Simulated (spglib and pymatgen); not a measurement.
```yaml
crystal:
  lattice:
    - [6.70323, 0.00000, 0.00000]
    - [-3.35161, 5.80517, 0.00000]
    - [0.00000, 0.00000, 4.99886]
  atoms:
    - { symbol: Ca, position: [0.66667, 0.33333, 0.25000] }
    - { symbol: Ca, position: [0.33333, 0.66667, 0.75000] }
    - { symbol: Cd, position: [0.31481, 0.15741, 0.75000] }
    - { symbol: Cd, position: [0.68519, 0.84259, 0.25000] }
    - { symbol: Cd, position: [0.15741, 0.31481, 0.25000] }
    - { symbol: Cd, position: [0.84259, 0.68519, 0.75000] }
    - { symbol: Cd, position: [0.84259, 0.15741, 0.75000] }
    - { symbol: Cd, position: [0.15741, 0.84259, 0.25000] }
```

Question: Write the same structure as an XYZ file.

Answer: 
```xyz
8
Lattice="6.7032 0.0000 0.0000 -3.3516 5.8052 0.0000 0.0000 0.0000 4.9989" Properties=species:S:1:pos:R:3 pbc="T T T"
Ca     3.3516     1.9351     1.2497
Ca     0.0000     3.8701     3.7491
Cd     1.5827     0.9138     3.7491
Cd     1.7689     4.8914     1.2497
Cd     0.0000     1.8275     1.2497
Cd     3.3516     3.9776     3.7491
Cd     5.1205     0.9138     3.7491
Cd    -1.7689     4.8914     1.2497
```

Structure: Materials Project mp-1183517, relaxed with DFT. Worked out with spglib and pymatgen to 0.01 Å.
